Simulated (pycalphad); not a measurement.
CALPHAD calculation (pycalphad, COST 507 light-alloy database (1999)), 1 atm. These are 1990s assessments: newer ones move some temperatures and phases. Amounts are mole fractions of atoms.

Problem. Give the equilibrium state of Al-23.44W (wt.%) at 810 K.

Solution. AL12W, fraction 0.558, with 36.2 W wt.%; FCC_A1, fraction 0.442, with 0.07 W wt.%.

Problem. Give the equilibrium state of Al-23.44W (wt.%) at 1170 K.

Solution. LIQUID, fraction 0.797, with 2.0 W wt.%; AL4W, fraction 0.203, with 63.0 W wt.%.

Database names, with the compositions (at.%) that they take in these runs: AL4W: Al 80 W 20; AL12W: Al 92 W 8. FCC_A1 is fcc.
